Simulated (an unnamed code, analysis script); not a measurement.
# Fe2C: energy against the total moment, part 2 of 2

Is Fe2C magnetic, nearly magnetic or plainly paramagnetic? E(M) and M(B) tell.

unnamed code; PBE, PAW set soft_2.

So far. Step 5 (Total moment fixed at 2.857 μB): The energy is -562 meV from the state without spin, and the largest site carries 1.50 μB, while atom no. 4 (Fe) stands against the total with -1.3 μB.

### Step 6. Total moment fixed at 7.143 μB

Level of this step: unnamed-code DFT, collinear, total moment fixed by two Fermi levels; PBE, PAW default (unnamed code).

input.yaml reads:

```yaml
crystal:
  lattice:
    - [4.271, 0.0, 0.0]
    - [0.0, 4.722, 0.0]
    - [0.0, 0.0, 2.835]
  atoms:
    - { symbol: Fe, position: [0.252951, 0.658748, 0.0], spin: 1.7856 }
    - { symbol: Fe, position: [0.747049, 0.341252, 0.0], spin: 1.7858 }
    - { symbol: Fe, position: [0.247049, 0.158748, 0.5], spin: 1.7858 }
    - { symbol: Fe, position: [0.752951, 0.841252, 0.5], spin: 1.7858 }
    - { symbol: C, position: [0.0, 0.0, 0.0] }
    - { symbol: C, position: [0.5, 0.5, 0.5] }
magnetization:
  spin_polarized: true
  initial_magnetization: 7.143
  spin_locking: { lock_magnetization: hard }
kpoints:
  mp_grid: { grid: [4, 3, 5] }
hamiltonian:
  xc: pbe
scf:
  occupations: { method: fermi_dirac, width: 0.05 }
  max_iter: 120
  convergence: { dr2_threshold: 1.0e-08 }
basis:
  ecutwfc: 420.0
```

Run with:

```sh
> dft run input.yaml --threads 1 --pin off --max-ram 2048MiB --backend cpu --events-out ev --progress --plain --runs-dir out
```

Numbers of over 12 decimals in the logs are rounded to 6 here.

Log:

```text
[...]
Crystal: 6 atoms, lattice volume = 57.175 Å³
Basis set: ecut = 420 eV, 1121 PW (Γ)
Bands: 48, of which v1, the nominal top of the filled ones, is band 36 counted from 1 (35 counted from 0)
Symmetry: 2 space group operations
[...]
k-points: 21 of 60 (time reversal used)
[...]
Starting moments: Σ|m| = 7.143 μB on 4 of 6 sites
[...]
Per-site moments (μB) at R_I (Å): [(1.725207, 0.791801), (1.725203, 0.791801), (1.725209, 0.791801), (1.725204, 0.791801), (-0.104608, 0.791801), (-0.104608, 0.791801)]
Free energy (F): -18423.512046 eV
[...]
Internal energy: -18423.465755 eV  (E = F + TS)
E sigma→0 (E₀):  -18423.488901 eV
Entropy (-TS):   -0.046291 eV (-7.715 meV/atom)
Fermi energy:    17.779826 (↑ 17.889655, ↓ 17.669997) eV
[...]
[key lines of the parts left out:]
SCF converged after 15 iterations
Magnetization: 7.1430 μB (39.5715 up, 32.4285 down)
```

Wall time 21 s (1 thread of Arm Neoverse V2, shared host); peak memory 0.39 GiB.

The energy is -915 meV from the state without spin, and the largest site carries 1.73 μB, while atom no. 5 (C) stands against the total with -0.10 μB.

### Step 7. Total moment fixed at 10 μB

input.yaml, the sections that differ from step 6:

```yaml
crystal:
  lattice:
    - [4.271, 0.0, 0.0]
    - [0.0, 4.722, 0.0]
    - [0.0, 0.0, 2.835]
  atoms:
    - { symbol: Fe, position: [0.252951, 0.658748, 0.0], spin: 2.5 }
    - { symbol: Fe, position: [0.747049, 0.341252, 0.0], spin: 2.5 }
    - { symbol: Fe, position: [0.247049, 0.158748, 0.5], spin: 2.5 }
    - { symbol: Fe, position: [0.752951, 0.841252, 0.5], spin: 2.5 }
    - { symbol: C, position: [0.0, 0.0, 0.0] }
    - { symbol: C, position: [0.5, 0.5, 0.5] }
magnetization:
  spin_polarized: true
  initial_magnetization: 10.0
  spin_locking: { lock_magnetization: hard }
# kpoints, hamiltonian, scf, basis: as in step 6
```

Log:

```text
[...]
Crystal: 6 atoms, lattice volume = 57.175 Å³
Basis set: ecut = 420 eV, 1121 PW (Γ)
Bands: 50, of which v1, the nominal top of the filled ones, is band 36 counted from 1 (35 counted from 0)
Symmetry: 8 space group operations
[...]
k-points: 18 of 60
[...]
Starting moments: Σ|m| = 10 μB on 4 of 6 sites
[...]
Per-site moments (μB) at R_I (Å): [(2.286435, 0.791801), (2.286435, 0.791801), (2.286435, 0.791801), (2.286435, 0.791801), (0.00183623, 0.791801), (0.00183623, 0.791801)]
Free energy (F): -18421.994262 eV
[...]
Internal energy: -18421.959010 eV  (E = F + TS)
E sigma→0 (E₀):  -18421.976636 eV
Entropy (-TS):   -0.035252 eV (-5.875 meV/atom)
Fermi energy:    18.239591 (↑ 19.032596, ↓ 17.446585) eV
[...]
[key lines of the parts left out:]
SCF converged after 11 iterations
Magnetization: 10.0000 μB (41.0000 up, 31.0000 down)
```

Run time: 8.6 s. Hardware: 1 thread; peak memory 0.41 GiB.

The energy is 603 meV from the state without spin, and the largest site carries 2.29 μB.

The other 3 runs of this kind were made alike; their results stand in the table below.

### Step 8. No field, tight threshold

A field gives a second route to the same curve. A thousand tesla shift each spin by 58 meV, and the threshold is tightened so that small induced moments are resolved.

input.yaml reads:

```yaml
crystal:
  lattice:
    - [4.271, 0.0, 0.0]
    - [0.0, 4.722, 0.0]
    - [0.0, 0.0, 2.835]
  atoms:
    - { symbol: Fe, position: [0.252951, 0.658748, 0.0], spin: 1.55 }
    - { symbol: Fe, position: [0.747049, 0.341252, 0.0], spin: 1.55 }
    - { symbol: Fe, position: [0.247049, 0.158748, 0.5], spin: 1.55 }
    - { symbol: Fe, position: [0.752951, 0.841252, 0.5], spin: 1.55 }
    - { symbol: C, position: [0.0, 0.0, 0.0] }
    - { symbol: C, position: [0.5, 0.5, 0.5] }
magnetization:
  spin_polarized: true
kpoints:
  mp_grid: { grid: [4, 3, 5] }
hamiltonian:
  xc: pbe
scf:
  occupations: { method: fermi_dirac, width: 0.05 }
  max_iter: 120
  convergence: { dr2_threshold: 1.0e-10 }
basis:
  ecutwfc: 420.0
```

Log:

```text
[...]
Crystal: 6 atoms, lattice volume = 57.175 Å³
Basis set: ecut = 420 eV, 1121 PW (Γ)
Bands: 47, of which v1, the nominal top of the filled ones, is band 36 counted from 1 (35 counted from 0)
Symmetry: 8 space group operations
[...]
k-points: 18 of 60
[...]
Starting moments: Σ|m| = 6.2 μB on 4 of 6 sites
[...]
Per-site moments (μB) at R_I (Å): [(1.545359, 0.791801), (1.545359, 0.791801), (1.545359, 0.791801), (1.545359, 0.791801), (-0.108879, 0.791801), (-0.108879, 0.791801)]
Free energy (F): -18423.574473 eV
[...]
Internal energy: -18423.542633 eV  (E = F + TS)
E sigma→0 (E₀):  -18423.558553 eV
Entropy (-TS):   -0.031840 eV (-5.307 meV/atom)
Fermi energy:    17.711661 eV
[...]
[key lines of the parts left out:]
SCF converged after 15 iterations
Magnetization: 6.3055 μB (39.1528 up, 32.8472 down)
```

Elapsed: 10 s, on 1 thread; peak memory 0.41 GiB.

The net moment is 6.31 μB a cell.

### Step 9. Field of 1000 T

Changes to input.yaml since step 8:

```diff
@@ -14,2 +14,3 @@
   spin_polarized: true
+  magnetic_field: 1000.0
 kpoints:
```

Log:

```text
[...]
Crystal: 6 atoms, lattice volume = 57.175 Å³
Basis set: ecut = 420 eV, 1121 PW (Γ)
Bands: 47, of which v1, the nominal top of the filled ones, is band 36 counted from 1 (35 counted from 0)
Symmetry: 8 space group operations
[...]
k-points: 18 of 60
[...]
Starting moments: Σ|m| = 6.2 μB on 4 of 6 sites
[...]
Per-site moments (μB) at R_I (Å): [(1.589443, 0.791801), (1.589443, 0.791801), (1.589443, 0.791801), (1.589443, 0.791801), (-0.107566, 0.791801), (-0.107566, 0.791801)]
Free energy (F): -18423.944080 eV
[...]
Internal energy: -18423.905987 eV  (E = F + TS)
E sigma→0 (E₀):  -18423.925033 eV
Entropy (-TS):   -0.038094 eV (-6.349 meV/atom)
Fermi energy:    17.759262 eV
[...]
[key lines of the parts left out:]
SCF converged after 13 iterations
Magnetization: 6.5103 μB (39.2552 up, 32.7448 down)
```

Wall time 8.2 s (1 thread); peak memory 0.4 GiB.

The net moment is 6.51 μB a cell.

The other 3 runs of this kind were made alike; their results stand in the table below.

### Step 10. Analysis

The energy less the state without spin by total moment:

```
total moment (μB/cell)  energy less the state without spin (meV/cell)
                  0.00                                              0
                  1.43                                           -438
                  2.86                                           -562
                  4.29                                           -645
                  5.71                                           -934
                  7.14                                           -915
                  8.57                                           -402
                 10.00                                            603
```

The field that holds a moment is half the difference of the two Fermi levels over μB.

The field that holds the moment by total moment:

```
total moment (μB/cell)  field that holds the moment (T)
                  1.43                             1199
                  2.86                            -1037
                  4.29                            -4254
                  5.71                            -2304
                  7.14                             1897
                  8.57                            10639
                 10.00                            13700
```

Site moments:

```
total (μB)  Fe no. 1 (μB)  Fe no. 2 (μB)  Fe no. 3 (μB)  Fe no. 4 (μB)  C no. 5 (μB)  C no. 6 (μB)
     1.429         -1.027         -1.027          1.706          1.706       -0.0516        0.0225
     2.857          1.503          1.409          1.255         -1.337       -0.0309       -0.0777
     4.286          1.076          1.076          1.076          1.076       -0.0933       -0.0933
     5.714          1.415          1.415          1.415          1.415       -0.1114       -0.1114
     7.143          1.725          1.725          1.725          1.725       -0.1046       -0.1046
     8.571          2.012          2.012          2.012          2.012       -0.0654       -0.0654
        10          2.286          2.286          2.286          2.286        0.0018        0.0018
```

Table of total moment by field:

```
field (T)  total moment (μB/cell)
        0                    6.31
      100                    6.32
      200                    6.33
      500                    6.37
     1000                    6.51
```

The curve does not join the state without spin smoothly (the slope dE/dM at the first moment does not lead to it, since local moments or a jump lie between), so that state is only the zero of energy, and no Stoner or Landau analysis is made.

### Step 11. What came out

```json
{
  "state of the free run": "ferromagnetic",
  "net moment of the free run": "6.31 μB",
  "energy of the free run from the state without spin": "-977 meV a cell",
  "lowest of the fixed moments tried": "M = 5.714 μB, -934 meV",
  "dM/dB between 0 and 100 T": "0.117 μB a cell per 1000 T"
}
```

At this level the system is magnetic: the free run keeps 1.55 μB on the largest site. No other order was typed. The free run, at 6.31 μB, lies 977 meV under the state without spin and so below every fixed moment tried: the minimum falls between two of them. Among the fixed moments, E(M) falls 934 meV below the state without spin and is lowest near 5.714 μB on this grid. The field acts on spins alone. The 12 fixed-moment and field runs took 3.2 min of wall time, added up. The mesh is coarse for a state with partly filled levels, so small values and close rankings are not settled. Energies are free energies at a smearing of 0.05 eV, and with partly filled levels differences shift, at times strongly, as the smearing goes to zero.

[Logs and program files are shortened in this print: banners, set-up blocks, solver, clock and traceback lines can be left out without a mark of their own.]

[Logs are printed without paths, hosts, clocks, repeated set-up lines and the standing remarks that a program may print on its own settings, such as how far it seeks lower states.]

[Hosts, paths, dates, database ids (printed as entryN), source tags and the programs' standing remarks are cut or masked in the printed files.]
